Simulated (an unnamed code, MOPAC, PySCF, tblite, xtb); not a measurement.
Energy landscape of H2Na, doublet: collinear Na-H-H surface. Scanned: Na-H distance and H-H distance.

Computed with: GFN2-xTB, 300 K electronic temperature (tblite); UHF/def2-SVP (PySCF); FCI/cc-pVQZ = full CI/cc-pVQZ, frozen core in the unnamed code; UHF/cc-pVQZ (unnamed code); MP2/cc-pVQZ = unnamed code with MP2 on UHF/cc-pVQZ, frozen core; CCSD/cc-pVQZ = CCSD on UHF/cc-pVQZ, frozen core (unnamed code); CCSD(T)/cc-pVQZ = CCSD(T) on UHF/cc-pVQZ, frozen core (unnamed code); UKS-B3LYP/cc-pVQZ = unrestricted B3LYP/cc-pVQZ (unnamed code); UKS-CAM-B3LYP/cc-pVQZ = unnamed code with unrestricted CAM-B3LYP/cc-pVQZ; UKS-PBE/cc-pVQZ = unnamed code with unrestricted PBE/cc-pVQZ; PM7, unrestricted, heats of formation (MOPAC); PM6, unrestricted, heats of formation (MOPAC); GFN1-xTB (xtb); UKS-B3LYP/6-31G* = unrestricted B3LYP/6-31G*, spherical d in PySCF; UKS-B3LYP/LANL2DZ = unrestricted B3LYP/LANL2DZ, with its core potentials past Ne in PySCF 2.14.0; UKS-B3LYP/6-311+G** = unrestricted B3LYP/6-311+G**, spherical d in PySCF; UHF/6-31G* = unrestricted Hartree-Fock/6-31G*, spherical d in PySCF 2.14.0.

Energies in eV at chosen points (x: Na-H distance (Å); y: H-H distance (Å)), relative to x = 5.48, y = 0.75:

```csv
method,"(4.78, 0.88)","(4.78, 0.63)","(1.77, 0.81)","(4.12, 0.63)","(2.81, 1.88)","(3.12, 2.15)","(3.12, 1.41)"
GFN2-xTB,0.072,0.397,0.382,0.397,1.152,1.647,0.765
UHF,0.269,0.349,0.780,0.359,3.167,3.344,2.645
FCI/cc-pVQZ,0.257,0.290,0.701,0.296,3.358,3.796,2.479
UHF/cc-pVQZ,0.311,0.262,0.798,0.272,3.250,3.430,2.717
MP2/cc-pVQZ,0.292,0.268,0.734,0.275,3.819,4.155,3.059
CCSD/cc-pVQZ,0.258,0.291,0.706,0.296,3.403,3.835,2.495
CCSD(T)/cc-pVQZ,0.257,0.290,0.702,0.296,3.383,3.820,2.485
UKS-B3LYP/cc-pVQZ,0.259,0.291,0.599,0.295,3.269,3.752,2.429
UKS-CAM-B3LYP/cc-pVQZ,0.252,0.305,0.595,0.308,3.344,3.829,2.525
UKS-PBE/cc-pVQZ,0.221,0.326,0.551,0.327,3.091,3.582,2.220
PM7,0.337,0.610,1.132,0.610,6.102,5.988,4.390
PM6,0.301,0.592,0.021,0.650,5.572,5.640,4.198
GFN1-xTB,0.184,0.550,-0.114,0.511,0.436,0.898,0.739
UKS-B3LYP/6-31G*,0.258,0.302,0.601,0.305,3.283,3.768,2.427
UKS-B3LYP/LANL2DZ,0.254,0.306,0.669,0.308,3.276,3.764,2.437
UKS-B3LYP/6-311+G**,0.253,0.306,0.616,0.310,3.266,3.748,2.423
UHF/6-31G*,0.327,0.247,0.782,0.257,3.151,3.326,2.654
```
